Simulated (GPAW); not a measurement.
# Si/Mo(110): work function by functional and basis, part 2 of 3

How far do functional and basis move the work function of Si/Mo(110)?

GPAW 26.7.0; GPAW, PAW setups; slab in vacuum, relaxation (the session's first sound run).

So far, upper work function (eV): step 2 (relaxing the atoms) 5.22; step 3 (plane waves, PBE) 5.22.

## 4. Self-consistent run: xc = "LDA"

The same geometry under LDA, to see how far the functional moves the levels against the vacuum.

run.py reads:

```python
import json
import numpy as np
from ase import Atoms
from gpaw import GPAW, PW

slab = Atoms(
    ['Mo', 'Mo', 'Mo', 'Mo', 'Si'],
    positions=[
        [0.00000, 0.00000, 8.00000],
        [2.22739, -0.00000, 10.22739],
        [0.00000, 0.00000, 12.45923],
        [2.22739, -0.00000, 14.69055],
        [0.00000, -0.00000, 16.78319]],
    cell=[[2.22739, -1.575, 0.0], [2.22739, 1.575, 0.0], [0.0, 0.0, 24.97599]],
    pbc=[True, True, False])

slab.calc = GPAW(mode=PW(400), xc='LDA', kpts={'size': (12, 12, 1), 'gamma': True},
                 occupations={'name': 'fermi-dirac', 'width': 0.1}, nbands='200%',
                 convergence={'density': 1e-05}, maxiter=200,
                 poissonsolver={'dipolelayer': 'xy'},
                 symmetry={'tolerance': 1e-3}, txt='slab.txt')
result = {}
energy = slab.get_potential_energy()
fermi = slab.calc.get_fermi_level()
v = slab.calc.get_electrostatic_potential().mean((0, 1)) - fermi
n = slab.calc.get_pseudo_density().mean((0, 1))
L = slab.cell[2, 2]
z = np.arange(len(v)) * L / len(v)
low, high = slab.positions[:, 2].min(), slab.positions[:, 2].max()
below, above = np.interp([low - 5.8, high + 5.8], z, v)
slopes = [np.interp(x, z, np.gradient(v, z)) for x in (low - 5.8, high + 5.8)]
eps = np.array([[slab.calc.get_eigenvalues(k, s) for k in range(len(slab.calc.get_ibz_k_points()))]
                for s in range(slab.calc.get_number_of_spins())]) - fermi
top, bottom = eps[eps < 0].max(), eps[eps > 0].min()
dipole = slab.get_dipole_moment()[2]
print(f'energy {energy:.4f} eV, Fermi level {fermi:.4f} eV, dipole {dipole:.5f} e A')
print(f'potential 5.8 A off the faces, from the Fermi level: lower {below:.4f} eV, upper {above:.4f} eV')
print(f'slope of the potential there: lower {slopes[0]:.5f}, upper {slopes[1]:.5f} eV/A')
print(f'nearest levels on the mesh: {top:.4f} and {bottom:.4f} eV')
print('magnetic moment', round(slab.get_magnetic_moment(), 3))
result.update(energy=energy, fermi=fermi, dipole=dipole, below=below, above=above, slopes=slopes, edges=[top, bottom],
              z=z.tolist(), v=v.tolist(), n=n.tolist(), positions=slab.positions.tolist(),
              forces=slab.get_forces(apply_constraint=False).tolist(), moments=slab.get_magnetic_moments().tolist())
json.dump(result, open('result.json', 'w'))
```

Launch:

```
$ OMP_NUM_THREADS=1 OPENBLAS_NUM_THREADS=1 python run.py
```

What it wrote:

```text
energy -53.8064 eV, Fermi level 2.6268 eV, dipole -0.01768 e A
potential 5.8 A off the faces, from the Fermi level: lower 4.9303 eV, upper 5.3874 eV
slope of the potential there: lower -0.00020, upper 0.00013 eV/A
nearest levels on the mesh: -0.0162 and 0.0117 eV
magnetic moment 0.0
```

It took 5.1 min on 1 thread of Arm Neoverse V1, shared host; peak memory 0.33 GiB.

Numbers from this step:

* dipole along the normal: -0.01768 e·Å
* levels nearest the Fermi level on the mesh: -0.01617, 0.01168 eV from the Fermi level
* upper work function: 5.387 eV
* lower work function: 4.930 eV

The electrostatic potential energy of an electron (without an applied field's), less the Fermi level, planar mean oscillates, so the rows of the table below give means over windows of 2.19 Å about each position, cut where the curve ends. Its maxima inside the range that stand out by 2 % of the span (Å: eV): 9.2: -1.86, 11.3: -1.87, 13.5: -1.82, 15.8: -2.19. Its minima: 8.0: -27.9, 10.2: -28.3, 12.5: -28.2, 14.7: -28.2, 16.8: -18.3.

Electrostatic potential energy of an electron (without an applied field's), less the Fermi level, planar mean against z; means over each step:

```
z (Å)  electrostatic potential energy of an electron (without an applied field's), less the Fermi level, planar mean (eV)
 1.09                                                                                                                4.95
 3.29                                                                                                                4.93
 5.48                                                                                                                4.52
 7.67                                                                                                               -12.3
 9.86                                                                                                               -13.4
12.05                                                                                                               -13.4
14.24                                                                                                               -13.3
16.43                                                                                                               -8.92
18.62                                                                                                                4.00
20.81                                                                                                                5.38
23.00                                                                                                                5.39
```

The pseudo valence density, planar mean oscillates, so the rows of the table below give means over windows of 2.29 Å about each position, cut where the curve ends. Its maxima inside the range that stand out by 2 % of the span (Å: e/Å³): 7.9: 1.93, 10.2: 1.98, 12.5: 1.98, 14.8: 1.92. Its minima: 9.2: 0.322, 11.4: 0.326, 13.5: 0.320.

The pseudo valence density, planar mean by z; means over each step:

```
z (Å)  pseudo valence density, planar mean (e/Å³)
 3.44                                      1.0e-4
 5.72                                      0.0243
 8.02                                       0.854
10.30                                       0.879
12.59                                       0.880
14.88                                       0.877
17.18                                       0.213
19.46                                     0.00652
21.75                                      1.0e-5
```

Force by atom:

```
atom  x (eV/Å)  y (eV/Å)  z (eV/Å)  size
 Mo1      0.00      0.00      1.10  1.10
 Mo2      0.00      0.00     -0.53  0.53
 Mo3      0.00      0.00      0.00  0.00
 Mo4      0.00      0.00     -0.22  0.22
 Si5      0.00      0.00     -0.36  0.36
```

The upper face's work function is 5.387 eV, against 5.221 eV in the first plane-wave PBE run at this geometry.

## 5. OptPBE vdW: xc = "optPBE-vdW"

The same geometry under optPBE-vdW, to see how far the functional moves the levels against the vacuum (the van der Waals functionals take revPBE setups).

Edit run.py of step 4 so:

```diff
@@ -16,3 +16,3 @@
 
-slab.calc = GPAW(mode=PW(400), xc='LDA', kpts={'size': (12, 12, 1), 'gamma': True},
+slab.calc = GPAW(mode=PW(400), xc='optPBE-vdW', kpts={'size': (12, 12, 1), 'gamma': True},
                  occupations={'name': 'fermi-dirac', 'width': 0.1}, nbands='200%',
```

What it wrote:

```text
energy -107.3850 eV, Fermi level 2.7765 eV, dipole -0.02143 e A
potential 5.8 A off the faces, from the Fermi level: lower 4.8113 eV, upper 5.3653 eV
slope of the potential there: lower -0.00033, upper 0.00013 eV/A
nearest levels on the mesh: -0.0118 and 0.0035 eV
magnetic moment 0.0
```

It took 5.7 min on 1 thread; peak memory 0.45 GiB.

Numbers from this step:

| Property | Result |
| --- | --- |
| dipole along the normal | -0.02143 e·Å |
| levels nearest the Fermi level on the mesh | -0.01182, 0.003473 eV from the Fermi level |
| upper work function | 5.365 eV |
| lower work function | 4.811 eV |

The upper face's work function is 5.365 eV, against 5.221 eV in the first plane-wave PBE run at this geometry.

## 6. Self-consistent run: xc = "vdW-DF2"

The same geometry under vdW-DF2, to see how far the functional moves the levels against the vacuum (the van der Waals functionals take revPBE setups).

Edit run.py of step 5 so:

```diff
@@ -16,3 +16,3 @@
 
-slab.calc = GPAW(mode=PW(400), xc='optPBE-vdW', kpts={'size': (12, 12, 1), 'gamma': True},
+slab.calc = GPAW(mode=PW(400), xc='vdW-DF2', kpts={'size': (12, 12, 1), 'gamma': True},
                  occupations={'name': 'fermi-dirac', 'width': 0.1}, nbands='200%',
```

What it wrote:

```text
energy -398.3479 eV, Fermi level 2.8146 eV, dipole -0.01958 e A
potential 5.8 A off the faces, from the Fermi level: lower 4.9138 eV, upper 5.4202 eV
slope of the potential there: lower -0.00046, upper 0.00019 eV/A
nearest levels on the mesh: -0.0052 and 0.0014 eV
magnetic moment 0.0
```

The job ended after 5.9 min (1 thread; peak memory 0.45 GiB).

This step gave:

* dipole along the normal: -0.01958 e·Å
* levels nearest the Fermi level on the mesh: -0.005228, 0.001357 eV from the Fermi level
* upper work function: 5.420 eV
* lower work function: 4.914 eV

The upper face's work function is 5.420 eV, against 5.221 eV in the first plane-wave PBE run at this geometry.

## 7. Self-consistent run: xc = "revPBE"

The same geometry under revPBE, to see how far the functional moves the levels against the vacuum.

Edit run.py of step 6 so:

```diff
@@ -16,3 +16,3 @@
 
-slab.calc = GPAW(mode=PW(400), xc='vdW-DF2', kpts={'size': (12, 12, 1), 'gamma': True},
+slab.calc = GPAW(mode=PW(400), xc='revPBE', kpts={'size': (12, 12, 1), 'gamma': True},
                  occupations={'name': 'fermi-dirac', 'width': 0.1}, nbands='200%',
```

What it wrote:

```text
energy -46.5930 eV, Fermi level 2.9418 eV, dipole -0.02489 e A
potential 5.8 A off the faces, from the Fermi level: lower 4.5080 eV, upper 5.1511 eV
slope of the potential there: lower -0.00026, upper 0.00011 eV/A
nearest levels on the mesh: -0.0112 and 0.0099 eV
magnetic moment 0.0
```

Wall time 4.8 min (1 thread); peak memory 0.33 GiB.

This step gave:

| Quantity | Value |
| --- | --- |
| dipole along the normal | -0.02489 e·Å |
| levels nearest the Fermi level on the mesh | -0.01122, 0.009948 eV from the Fermi level |
| upper work function | 5.151 eV |
| lower work function | 4.508 eV |

Table of electrostatic potential energy of an electron (without an applied field's), less the Fermi level, planar mean by z:

```
z (Å)  electrostatic potential energy of an electron (without an applied field's), less the Fermi level, planar mean (eV)
  0.0                                                                                                                4.83
  0.5                                                                                                                4.51
  1.0                                                                                                                4.51
  1.5                                                                                                                4.51
  2.0                                                                                                                4.51
  2.5                                                                                                                4.51
  3.0                                                                                                                4.51
  3.5                                                                                                                4.51
  4.0                                                                                                                4.50
  4.5                                                                                                                4.49
  5.0                                                                                                                4.46
  5.5                                                                                                                4.34
  6.0                                                                                                                3.95
  6.5                                                                                                                2.70
  7.0                                                                                                               -1.25
  7.5                                                                                                               -13.6
  8.0                                                                                                               -28.1
  8.5                                                                                                               -13.7
  9.0                                                                                                               -2.59
  9.5                                                                                                               -6.81
 10.0                                                                                                               -24.5
 10.5                                                                                                               -22.9
 11.0                                                                                                               -5.80
 11.5                                                                                                               -3.01
 12.0                                                                                                               -15.5
 12.5                                                                                                               -28.3
 13.0                                                                                                               -12.3
 13.5                                                                                                               -2.34
 14.0                                                                                                               -7.62
 14.5                                                                                                               -25.3
 15.0                                                                                                               -21.5
 15.5                                                                                                               -5.22
 16.0                                                                                                               -3.56
 16.5                                                                                                               -14.3
 17.0                                                                                                               -15.7
 17.5                                                                                                               -2.92
 18.0                                                                                                                2.94
 18.5                                                                                                                4.59
 19.0                                                                                                                5.01
 19.5                                                                                                                5.12
 20.0                                                                                                                5.14
 20.5                                                                                                                5.15
 21.0                                                                                                                5.15
 21.5                                                                                                                5.15
 22.0                                                                                                                5.15
 22.5                                                                                                                5.15
 23.0                                                                                                                5.15
 23.5                                                                                                                5.15
 24.0                                                                                                                5.15
 24.5                                                                                                                5.15
```

The upper face's work function is 5.151 eV, against 5.221 eV in the first plane-wave PBE run at this geometry.

## 8. Self-consistent run: xc = "RPBE"

The same geometry under RPBE, to see how far the functional moves the levels against the vacuum.

Edit run.py of step 7 so:

```diff
@@ -16,3 +16,3 @@
 
-slab.calc = GPAW(mode=PW(400), xc='revPBE', kpts={'size': (12, 12, 1), 'gamma': True},
+slab.calc = GPAW(mode=PW(400), xc='RPBE', kpts={'size': (12, 12, 1), 'gamma': True},
                  occupations={'name': 'fermi-dirac', 'width': 0.1}, nbands='200%',
```

What it wrote:

```text
energy -46.0902 eV, Fermi level 2.9572 eV, dipole -0.02572 e A
potential 5.8 A off the faces, from the Fermi level: lower 4.4872 eV, upper 5.1519 eV
slope of the potential there: lower -0.00027, upper 0.00011 eV/A
nearest levels on the mesh: -0.0095 and 0.0097 eV
magnetic moment 0.0
```

Run time: 5.2 min. Hardware: 1 thread; peak memory 0.33 GiB.

Numbers from this step:

```yaml
dipole_along_the_normal: -0.02572 e·Å
levels_nearest_the_fermi_level_on_the_mesh: -0.009462, 0.009748 eV from the Fermi level
upper_work_function: 5.152 eV
lower_work_function: 4.487 eV
```

The upper face's work function is 5.152 eV, against 5.221 eV in the first plane-wave PBE run at this geometry.

## 9. Real-space grid: mode = "fd"

A real-space grid is a second complete basis, so it checks the plane-wave result.

Edit run.py of step 8 so:

```diff
@@ -3,3 +3,3 @@
 from ase import Atoms
-from gpaw import GPAW, PW
+from gpaw import GPAW
 
@@ -16,3 +16,3 @@
 
-slab.calc = GPAW(mode=PW(400), xc='RPBE', kpts={'size': (12, 12, 1), 'gamma': True},
+slab.calc = GPAW(mode='fd', h=0.18, xc='PBE', kpts={'size': (12, 12, 1), 'gamma': True},
                  occupations={'name': 'fermi-dirac', 'width': 0.1}, nbands='200%',
```

What it wrote:

```text
energy -48.7164 eV, Fermi level -4.9277 eV, dipole -0.02267 e A
potential 5.8 A off the faces, from the Fermi level: lower 4.6353 eV, upper 5.2200 eV
slope of the potential there: lower -0.00013, upper 0.00002 eV/A
nearest levels on the mesh: -0.0142 and 0.0112 eV
magnetic moment 0.0
```

Run time: 32 min. Hardware: 1 thread; peak memory 2 GiB.

This step gave:

- dipole along the normal: -0.02267 e·Å
- levels nearest the Fermi level on the mesh: -0.01424, 0.01118 eV from the Fermi level
- upper work function: 5.220 eV
- lower work function: 4.635 eV

(Continued in part 3 of 3.)

[Logs are printed without paths, hosts, clocks, repeated set-up lines and the standing remarks that a program may print on its own settings, such as how far it seeks lower states.]

[Hosts, paths, dates, database ids (printed as entryN), source tags and the programs' standing remarks are cut or masked in the printed files.]
